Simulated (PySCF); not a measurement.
Gas-phase reaction: Zn(OH)₂ + 2 CH₂ → ZnH₂ + 2 HCHO (formaldehyde)

Computed with PySCF (xtb for GFN2) and rigid-rotor harmonic-oscillator thermochemistry at 1 bar. † marks an energy on the PBE0/def2-TZVP geometry and frequencies; other levels use their own. CCSD(T) freezes the core. 6-31G* has spherical d functions here. Open shells (unrestricted): CH₂ (multiplicity 3); the rest are closed-shell singlets. GFN2 has no spin-polarisation term. B3LYP is the form with VWN-RPA correlation. Zn: all electrons, no relativistic terms. No R ln 2 is added for the mirror-image form of Zn(OH)₂. Zn(OH)₂, ZnH₂: computed as isolated molecules; such fragments, hydroxides, amides, oligomers or adducts are transient or little studied in the gas. CCSD(T) isn't extrapolated to the basis-set limit; its ΔH°(298 K) is -500.9 kJ in def2-SVP and -454.6 kJ in def2-TZVPP. The harmonic model lacks anharmonicity and excited electronic states, which grow with temperature; levels with a mode under 35 cm⁻¹ are left out. Warning, point group unlike the PBE0 one: Zn(OH)₂ (GFN2-xTB).

| level | ΔE electronic, kJ | ΔH°(298 K), kJ | ΔS°(298 K), J/K | ΔG°(2500 K), kJ |
|---|---|---|---|---|
| B3LYP/6-31G* | -473 | -468 | -36 | -335 |
| CCSD(T)/def2-TZVPP† | -461 | -455 | -38 | -311 |
| GFN2-xTB | -923 | -918 | -42 | -769 |
| HF/6-31G* | -249 | -240 | -40 | -91 |
| PBE/def2-SVP | -543 | -538 | -40 | -394 |
| PBE0/def2-QZVP† | -448 | -442 | -38 | -298 |
| r2SCAN/def2-TZVP† | -428 | -421 | -38 | -278 |
| ωB97X-V/def2-TZVP† | -505 | -499 | -38 | -355 |
ΔH° is lowest at GFN2-xTB and highest at HF/6-31G*. No reference value is set beside these.
